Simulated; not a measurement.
# Ti2NOF MXene monolayer in a perpendicular field, part 2 of 2

What dipole does a perpendicular field induce in the Ti2NOF MXene monolayer? A positive field points along +c.

Plane-wave DFT, PBE-D3(BJ), built-in PAW.

So far. Step 2 (Relaxing the slab): The lattice constant a goes from 3.029 to 2.978 Å.

## Step 3: Atoms held, field 0

A sawtooth potential applies the field, turning back in the middle of the vacuum. With the dipole correction the typed value is the field outside the slab. The induced dipole is small, so the SCF threshold is tight.

The cell differs from the one that the last finished run ended in (c 40.044 → 22.623 Å).

The input, input.yaml:

```yaml
crystal:
  lattice:
    - [2.9783659288, 0.0, 0.0]
    - [-1.4891829644, 2.5793405561, 0.0]
    - [0.0, 0.0, 22.6227083035]
  atoms:
    - { symbol: F, position: [0.3333333333, 0.6666666667, 0.3978303517] }
    - { symbol: Ti, position: [0.6666666667, 0.3333333333, 0.4542566143] }
    - { symbol: "N", position: [0.0, 0.0, 0.504137706] }
    - { symbol: Ti, position: [0.3333333333, 0.6666666667, 0.5599901543] }
    - { symbol: O, position: [0.6666666667, 0.3333333333, 0.6021696483] }
kpoints:
  mp_grid: { grid: [18, 18, 1] }
  band_path:
    path: [[0, 0, 0], [0.5, 0, 0], [0.33333333, 0.33333333, 0], [0, 0, 0]]
    npoints: 16
hamiltonian:
  xc: pbe
  dispersion: d3bj
scf:
  occupations: { method: fermi_dirac, width: 0.02585 }
  convergence: { dr2_threshold: 1.0e-10 }
efield:
  axis: 3
  dipole_correction: true
  ramp_position: 0.97
  ramp_width: 0.06
  amplitude: 0
output:
  dos: { projected: true, e_range: [-6, 5] }
  write_potential: true
  write_density: true
  volumetric_format: npy
  elf: true
```

The run is started by

```console
$ dft run input.yaml --threads 2 --pin off --max-ram 3072MiB --backend cpu --events-out ev --progress --plain --runs-dir out
```

Numbers of over 12 decimals in the logs are rounded to 6 here.

The log of the run:

```text
[...]
Crystal: 5 atoms, lattice volume = 173.793 Å³
Basis set: ecut = 420 eV, 3303 PW (Γ)
Bands: 26, of which v1, the nominal top of the filled ones, is band 21 counted from 1 (20 counted from 0)
Symmetry: 6 space group operations
[...]
k-points: 37 of 324 (time reversal used)
[...]
SCF iter   1: F=—  HF=-6767.159300 eV  |F-HF|=—  |Δ(HF+E_count)|=         —  Δρ=4.07e-3  dr2=5.75e-2  ethr=1.77e-3  p=-0.064 e·Å  D=-6.69e-2 V/Å  ΔV_dip=1.51 eV  dr2_dipole=3.27e-4  V_vac-E_F(+/−)=5.79/4.28 eV  ⟨swp⟩=7.4  Hψ=4794  notcnv=0
efield: sawtooth ramp at fractional position 0.9700 (set: `efield.ramp_position`, or a place that a band, a saddle search or an elastic batch's reference lends), width 0.0600; the density the first Hamiltonian is built on has a dipole p = -0.064 e·Å; the dipole correction subtracts the counter field D = -6.69e-2 V/Å, which shifts the + side's vacuum level by +1.51 eV against the − side's; the planar-averaged density in the ramp window peaks in size at 1.7e-5 e/Å³
[...]
SCF iter   2: F=—  HF=-6767.155393 eV  |F-HF|=—  |Δ(HF+E_count)|=   3.91e-3  Δρ=3.56e-3  dr2=3.31e-2  ethr=1.37e-4  p=-0.068 e·Å  D=-7.13e-2 V/Å  ΔV_dip=1.61 eV  dr2_dipole=8.19e-4  V_vac-E_F(+/−)=6.20/4.58 eV  ⟨swp⟩=4.1  Hψ=2716  notcnv=0  defer=14
[...]
SCF iter  10: F=-6767.150171 eV  HF=-6767.150171 eV  |F-HF|=4.91e-11  |Δ(HF+E_count)|=  3.75e-10  Δρ=9.03e-8  dr2=1.13e-11  ethr=1.00e-12  p=-0.064 e·Å  D=-6.66e-2 V/Å  ΔV_dip=1.51 eV  dr2_dipole=2.28e-14  V_vac-E_F(+/−)=6.03/4.52 eV  ⟨swp⟩=6.1  Hψ=2897  notcnv=0
SCF 1 converged in 10 iterations: F = -6767.150171 eV  dr2 = 1.13e-11
[...]
NSCF: frozen V_eff on 49 k-points
efield: sawtooth ramp at fractional position 0.9700 (kept from the solve that this one continues, or follows in the run), width 0.0600; the density the first Hamiltonian is built on has a dipole p = -0.064 e·Å; the dipole correction subtracts the counter field D = -6.66e-2 V/Å, which shifts the + side's vacuum level by +1.51 eV against the − side's; the planar-averaged density in the ramp window peaks in size at 4.4e-6 e/Å³
[...]
SCF converged after 10 iterations
Free energy (F): -6767.150171 eV
[...]
Internal energy: -6767.145699 eV  (E = F + TS)
E sigma→0 (E₀):  -6767.147935 eV
Entropy (-TS):   -0.004472 eV (-0.894 meV/atom)
Fermi energy:    0.173450 eV
Dipole field:    D = -0.066609 V/Å  (p = -0.063974 e·Å, saw-weighted, corrected)
Work function:   Φ+ = 6.0300 eV   Φ− = 4.5232 eV
Levels:          The Fermi level and band energies are counted from a zero that moves with the ramp; work functions are not
[...]
--- Band table (eV; the first three rows and the last of 37) ---
  k-point 0: bands = [... 17 lower, -3.5414, -3.1599, -3.1599, 0.1264, 0.1264, 0.5807, 1.3334, 1.3334, ... 1 higher]
  k-point 1: bands = [... 17 lower, -3.6076, -3.2055, -3.1778, 0.0751, 0.1713, 0.5950, 1.3273, 1.3698, ... 1 higher]
  k-point 2: bands = [... 17 lower, -3.8802, -3.3251, -3.1524, -0.0616, 0.2993, 0.6146, 1.3416, 1.4674, ... 1 higher]
  k-point 36: bands = [... 17 lower, -5.1058, -3.9033, -3.5415, 0.5490, 0.7850, 1.1520, 1.7089, 1.9700, ... 1 higher]
```

It took 8.8 s on 2 threads of Intel Xeon 6975P-C (Granite Rapids), shared host; peak memory 0.55 GiB.

Reading the cycles: dr2 is the Hartree energy of the density residual (eV), the measure of convergence; HF is the Harris–Foulkes estimate of the energy, which meets the free energy F at convergence.

Numbers from this step:

| Property | Result |
| --- | --- |
| energy at zero smearing | -6767.1479 eV |
| work function, upper face | 6.030 eV |
| work function, lower face | 4.523 eV |
| dipole along the normal | -0.06397 e·Å |
| step between the vacuum levels | 1.507 eV |

Running mean over a fixed 2.7 Å (it still follows the layers) of the planar mean; the ramp of the sawtooth is left out. Table of electron's electrostatic potential energy less the Fermi level by z:

z (Å), electron's electrostatic potential energy less the Fermi level (eV) and a bar from the least value:
```
      3.0        4.5 ###########################
      3.5        4.5 ###########################
      4.0        4.5 ###########################
      4.5        4.5 ###########################
      5.0        4.5 ###########################
      5.5        4.5 ###########################
      6.0        4.5 ###########################
      6.5        4.5 ###########################
      7.0        4.4 ###########################
      7.5        3.3 #########################
      8.0        1.1 #####################
      8.5       -1.4 #################
      9.0       -4.6 ###########
      9.5       -7.7 ######
     10.0       -9.9 ##
     10.5      -10.6 #
     11.0      -10.9 
     11.5      -11.2 
     12.0      -11.0 
     12.5      -10.6 #
     13.0       -8.8 ####
     13.5       -6.2 #########
     14.0       -2.8 ###############
     14.5        0.7 #####################
     15.0        3.8 ##########################
     15.5        5.6 #############################
     16.0        6.0 ##############################
     16.5        6.0 ##############################
     17.0        6.0 ##############################
     17.5        6.0 ##############################
     18.0        6.0 ##############################
     18.5        6.0 ##############################
     19.0        6.0 ##############################
     19.5        6.0 ##############################
```

The density of states has structure finer than the step of the table below, so its rows give means over 0.2 eV, whole bins alone (the curve runs from -6 to 1.61 eV). Peaks (eV: height): -5.78: 19.1, -5.28: 9.46, -5.17: 11.7, -4.04: 14.0, -3.66: 16.3, 1.14: 7.74, 1.31: 14.9.

Density of states against energy, zero at the Fermi level; means over each step:

```csv
energy (eV),density of states (states/eV a cell)
-5.8,8.34
-5.6,2.40
-5.4,2.44
-5.2,8.64
-5.0,2.59
-4.8,3.13
-4.6,1.46
-4.4,0.387
-4.2,2.20
-4.0,6.67
-3.8,3.99
-3.6,5.78
-3.4,3.17
-3.2,0.402
-3.0,0
-2.8,0
-2.6,0
-2.4,0
-2.2,0
-2.0,0
-1.8,0
-1.6,0
-1.4,0
-1.2,0
-1.0,1.49
-0.8,1.79
-0.6,1.85
-0.4,2.39
-0.2,1.70
0.0,2.05
0.2,1.84
0.4,1.98
0.6,2.31
0.8,1.73
1.0,1.94
1.2,6.06
1.4,7.27
```

Projected DOS per atom over height of the atomic layer and energy from the Fermi level. Layers: F Ti N Ti O from below.

Values in states/eV, 22 rows by 5 columns, each cell a mean:
```
0.11 3.11 0.24 3.18 0.20
0.07 2.03 0.15 2.01 0.11
0.08 1.21 0.07 0.45 0.03
0.08 1.30 0.09 0.48 0.08
0.07 1.21 0.07 0.61 0.08
0.08 1.12 0.08 0.55 0.11
0.06 1.03 0.09 0.44 0.20
0.03 0.76 0.09 0.28 0.26
0.00 0.00 0.00 0.00 0.00
0.00 0.00 0.00 0.00 0.00
0.00 0.00 0.00 0.00 0.00
0.00 0.00 0.00 0.00 0.00
0.00 0.00 0.00 0.00 0.00
0.00 0.00 0.00 0.00 0.01
0.09 0.26 0.63 0.19 1.35
0.09 0.34 1.05 0.46 2.87
0.04 0.21 0.58 0.57 3.08
0.03 0.07 0.18 0.08 0.18
0.15 0.30 0.81 0.41 1.00
0.20 0.48 2.09 1.43 1.68
0.07 0.21 0.99 0.59 0.68
0.56 0.34 2.17 1.06 1.51
```
Columns: height of the atomic layer (Å) from 9 to 13.6 (not evenly spaced); rows upwards: energy from the Fermi level (eV) from -5.96 to 1.6.

Electronic bands along the path, in eV, zero at the Fermi level:

```csv
point,band 18,band 19,band 20,band 21,band 22,band 23,band 24,band 25
Γ,-3.71,-3.33,-3.33,-0.05,-0.05,0.41,1.16,1.16
halfway,-4.78,-3.84,-3.46,-0.72,0.70,0.72,1.29,1.63
M,-4.61,-4.10,-3.84,-1.07,1.11,1.72,1.93,2.11
halfway,-5.07,-4.15,-3.65,-0.57,1.20,1.22,1.70,1.96
K,-5.28,-4.08,-3.71,0.38,0.61,0.98,1.54,1.80
halfway,-5.02,-4.03,-3.43,-0.27,-0.10,1.34,1.54,1.59
Γ,-3.71,-3.33,-3.33,-0.05,-0.05,0.41,1.16,1.16
```

Valence density in the ca plane at fractional y = 0.333, with atoms of Ti and O within 0.2 Å of it. It is the smooth field of the valence electrons, not physical close to the nuclei.

Ten steps, logarithmic in the rise over the least value, from '0' (0.00 × 1e0 e/Å³) to '9' (9.49 × 1e0 e/Å³), each cell a mean:
```
00000000001225664332234553100000000000000000
00000000000148997322246886310000000000000000
00000000000158997321247996310000000000000000
00000000000137986322236775200000000000000000
00000000001224654332234553100000000000000000
00000000012322233433333221000000000000000000
00000000013332223443443210000000000000000000
00000000012322233333333321000000000000000000
```
Columns run along c (16.0 Å, from fractional 0.23 to 0.93 of the cell), rows up along a (3.0 Å). Atoms in or near the plane, at fractional coordinates: Ti at (0.45, 0.67), O at (0.60, 0.67).

ELF in the ca plane at fractional y = 0.333, with atoms of Ti and O within 0.2 Å of it. It is the smooth field of the valence electrons, not physical close to the nuclei.

Values, 5 rows by 16 columns, each cell a mean:
```
0.00 0.00 0.01 0.08 0.20 0.47 0.24 0.19 0.71 0.63 0.09 0.00 0.00 0.00 0.00 0.00
0.00 0.00 0.00 0.01 0.33 0.32 0.23 0.31 0.59 0.74 0.16 0.00 0.00 0.00 0.00 0.00
0.00 0.00 0.01 0.08 0.20 0.47 0.24 0.19 0.71 0.63 0.09 0.00 0.00 0.00 0.00 0.00
0.00 0.00 0.03 0.37 0.34 0.20 0.55 0.16 0.19 0.15 0.01 0.00 0.00 0.00 0.00 0.00
0.00 0.00 0.03 0.37 0.34 0.20 0.56 0.16 0.19 0.15 0.01 0.00 0.00 0.00 0.00 0.00
```
Columns run along c (16.0 Å, from fractional 0.23 to 0.93 of the cell), rows up along a (3.0 Å). Atoms in or near the plane, at fractional coordinates: Ti at (0.45, 0.67), O at (0.60, 0.67).

Electrostatic potential energy in the ca plane at fractional y = 0.333, with atoms of Ti and O within 0.2 Å of it. With pseudopotentials it is smooth inside the atoms' cores, unlike the true potential.

Ten even steps from '0' (-38 eV) to '9' (6 eV), each cell a mean:
```
99999999999999999999875223688877757999999999
99999999999999999999862000378887201799999999
99999999999999999999861000378886000599999999
99999999999999999999873001478887302799999999
99999999999999999999886334688777768999999999
99999999999999999999987777887655789999999999
99999999999999999999988888887644689999999999
99999999999999999999887767887755789999999999
```
Columns run along c (16.0 Å, from fractional 0.07 to 0.78 of the cell; values clipped at the 3rd and 97th percentile), rows up along a (3.0 Å). Atoms in or near the plane, at fractional coordinates: Ti at (0.45, 0.67), O at (0.60, 0.67).

The work function of the upper face is 6.03 eV.

## Step 4: Single point, field 0.1 V/Å

input.yaml, as its differences from that of step 3:

```diff
@@ -27,5 +27,4 @@
   ramp_width: 0.06
-  amplitude: 0
+  amplitude: 0.1
 output:
-  dos: { projected: true, e_range: [-6, 5] }
   write_potential: true
@@ -33,2 +32 @@
   volumetric_format: npy
-  elf: true
```

The log of the run:

```text
[...]
Crystal: 5 atoms, lattice volume = 173.793 Å³
Basis set: ecut = 420 eV, 3303 PW (Γ)
Bands: 26, of which v1, the nominal top of the filled ones, is band 21 counted from 1 (20 counted from 0)
Symmetry: 6 space group operations
[...]
k-points: 37 of 324 (time reversal used)
[...]
k-point 0: bands = [... 17 lower, -3.5193, -3.1429, -3.1429, 0.1413, 0.1413, 0.5954, 1.3485, 1.3485, ... 1 higher]
  k-point 1: bands = [... 17 lower, -3.5868, -3.1883, -3.1593, 0.0897, 0.1860, 0.6099, 1.3420, 1.3849, ... 1 higher]
  k-point 2: bands = [... 17 lower, -3.8606, -3.3072, -3.1316, -0.0472, 0.3136, 0.6291, 1.3557, 1.4825, ... 1 higher]
  k-point 36: bands = [... 17 lower, -5.0904, -3.8757, -3.5123, 0.5611, 0.7987, 1.1650, 1.7249, 1.9847, ... 1 higher]
[key lines of the parts left out:]
SCF converged after 13 iterations
Free energy (F): -6767.144897 eV
Fermi energy:    0.187555 eV
Dipole field:    D = -0.043222 V/Å  (p = -0.041512 e·Å, saw-weighted, corrected)
```

Elapsed: 9.6 s, on 2 threads; peak memory 0.53 GiB; 19 s of CPU time.

The dipole is -0.0415 e·Å, 0.0225 e·Å from its value without field.

## Step 5: Single point, field -0.1 V/Å

input.yaml, as its differences from that of step 4:

```diff
@@ -27,3 +27,3 @@
   ramp_width: 0.06
-  amplitude: 0.1
+  amplitude: -0.1
 output:
```

The log of the run:

```text
[...]
Crystal: 5 atoms, lattice volume = 173.793 Å³
Basis set: ecut = 420 eV, 3303 PW (Γ)
Bands: 26, of which v1, the nominal top of the filled ones, is band 21 counted from 1 (20 counted from 0)
Symmetry: 6 space group operations
[...]
k-points: 37 of 324 (time reversal used)
[...]
k-point 0: bands = [... 17 lower, -3.5639, -3.1772, -3.1772, 0.1112, 0.1112, 0.5655, 1.3180, 1.3180, ... 1 higher]
  k-point 1: bands = [... 17 lower, -3.6287, -3.2231, -3.1967, 0.0602, 0.1562, 0.5796, 1.3123, 1.3544, ... 1 higher]
  k-point 2: bands = [... 17 lower, -3.9001, -3.3432, -3.1734, -0.0763, 0.2845, 0.5998, 1.3271, 1.4520, ... 1 higher]
  k-point 36: bands = [... 17 lower, -5.1215, -3.9311, -3.5710, 0.5366, 0.7710, 1.1387, 1.6926, 1.9551, ... 1 higher]
[key lines of the parts left out:]
SCF converged after 13 iterations
Free energy (F): -6767.157691 eV
Fermi energy:    0.158997 eV
Dipole field:    D = -0.090000 V/Å  (p = -0.086440 e·Å, saw-weighted, corrected)
```

Wall time 9.7 s (2 threads); peak memory 0.54 GiB; 19 s of CPU time.

The dipole is -0.0864 e·Å, -0.0225 e·Å from its value without field.

## Step 6: Response, atoms held

This step: plane-wave DFT, PBE-D3(BJ), built-in PAW; response to a field along the normal, atoms held.

The dipoles give the slope, and the difference of two potentials shows where the field is screened.

This step gave:

```
equivalent conductor thickness p/(ε₀AE) : 5.291 Å
distance between the outer atoms        : 4.623 Å
```

The dipole of the cell by applied field:

```csv
applied field (V/Å),dipole of the cell (e·Å)
-0.1000,-0.0864
0.0000,-0.0640
0.1000,-0.0415
```

Local field over the applied field, running mean. From the potentials at -0.1 and 0.1 V/Å; running mean over 2.5 Å. Table of local field over applied field by z:

```csv
z (Å),local field over applied field
4.5,1.000
5.0,1.000
5.5,0.999
6.0,0.996
6.5,0.986
7.0,0.951
7.5,0.865
8.0,0.739
8.5,0.593
9.0,0.444
9.5,0.292
10.0,0.178
10.5,0.103
11.0,0.0546
11.5,0.0238
12.0,0.0251
12.5,0.0616
13.0,0.139
13.5,0.272
14.0,0.439
14.5,0.618
15.0,0.780
15.5,0.904
16.0,0.968
16.5,0.991
17.0,0.997
17.5,0.999
18.0,1.000
18.5,1.000
```

Electrons, planar mean, per unit field. The induced electron density by z:

```csv
z (Å),induced electron density (e/Å³ per V/Å)
4.5,2.3e-7
5.0,7.9e-7
5.5,3.0e-6
6.0,1.2e-5
6.5,4.9e-5
7.0,1.9e-4
7.5,6.9e-4
8.0,0.00210
8.5,0.00338
9.0,0.00168
9.5,1.9e-4
10.0,0.00123
10.5,0.00125
11.0,4.0e-4
11.5,-9.6e-5
12.0,-5.8e-4
12.5,-1.4e-4
13.0,-3.3e-4
13.5,-0.00181
14.0,-0.00314
14.5,-0.00324
15.0,-0.00135
15.5,-4.4e-4
16.0,-1.3e-4
16.5,-3.3e-5
17.0,-8.4e-6
17.5,-2.1e-6
18.0,-4.9e-7
18.5,-1.0e-7
```

By hand: between -0.1 and 0.1 V/Å the dipole changes by 0.04493 e·Å, a slope of 0.2246 e·Å²/V. A perfect conductor of thickness t has p = ε₀AEt, so t = 180.95 × 0.2246 / 7.682 = 5.29 Å (e/ε₀ = 180.95 V·Å, A in Å²).

The induced dipole is that of a conductor 5.29 Å thick.

## Step 7: Outcome

* gap without field: none
* work function, upper face: 6.03 eV
* step between the vacuum levels: 1.51 eV
* equivalent conductor thickness, atoms held: 5.29 Å

What this shows: The induced dipole equals that of a perfect conductor 5.29 Å thick, while the outer atoms lie 4.62 Å apart. The two faces differ: the vacuum level above lies 1.51 eV higher than the one below. There is no gap over 0.03 eV, with or without the field. The first relaxation ran with spin and lost its moment, and the later runs have none; other magnetic states were not tried. The MXene's terminations sit over the metal atoms of its far layer; the site over carbon or nitrogen, which some compounds prefer, was not run.

[Logs are printed without paths, hosts, clocks, repeated set-up lines and the standing remarks that a program may print on its own settings, such as how far it seeks lower states.]

[Hosts, paths, dates, database ids (printed as entryN), source tags and the programs' standing remarks are cut or masked in the printed files.]

[Maps of the electrostatic potential energy from the program leave out the sawtooth potential of an applied field or a dipole correction, so their vacuum need not be flat; planar profiles and work functions include it.]

[The density of states shown here was stored with 400 of the rows of the run's finer table, so its peaks can read low, often by over a quarter, or be missed, and its means over a window can be off by a tenth or more.]
